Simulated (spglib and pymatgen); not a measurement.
Tm(CuTe)$_{3}$ in Pmn2₁

Space group Pmn2₁ (No. 31); a = 12.726 Å, b = 7.598 Å, c = 6.906 Å, α = 90.00°, β = 90.00°, γ = 90.00°

```csv
atom,site,symmetry,x,y,z
Tm,4b,1,0.1630,0.7515,0.2349
Cu,4b,1,0.1666,0.1188,0.3713
Cu,2a,m..,0.5000,0.3835,0.1232
Cu,4b,1,0.1779,0.3805,0.1235
Cu,2a,m..,0.5000,0.1173,0.3727
Te,4b,1,0.1657,0.0674,0.9774
Te,4b,1,0.3381,0.5640,0.0048
Te,2a,m..,0.0000,0.9400,0.4898
Te,2a,m..,0.5000,0.4476,0.4975
```

**Question.** Do the factor-group analysis of the Γ-point phonons.

**Answer.** Point group mm2, 28 atoms in the primitive cell, 84 modes. Γ = 23A1 + 19A2 + 19B1 + 23B2. Acoustic: A1 + B1 + B2. IR active: 22A1 + 18B1 + 22B2. Raman active: 22A1 + 19A2 + 18B1 + 22B2. Silent: none. (Labels as in phonopy's character tables, standard setting.)

**Question.** Which tensor components does the point group allow?

**Answer.** 
| Quantity | Value |
|---|---|
| Point group | mm2 |
| Centre of inversion | no |
| Chiral (Sohncke) group | no |
| Spontaneous polarisation | allowed, components z |
| Dielectric tensor | 3 independent; non-zero ε11, ε22, ε33 |
| Piezoelectric tensor | 5 independent; non-zero d15, d24, d31, d32, d33 |
| Elastic tensor | 9 independent; non-zero C11, C12, C13, C22, C23, C33, C44, C55, C66 |

(Cartesian frame: a along x, b in the xy plane; Voigt indices.)

Structure: Materials Project mp-640889, relaxed with DFT. By spglib and pymatgen, symprec 0.01 Å.
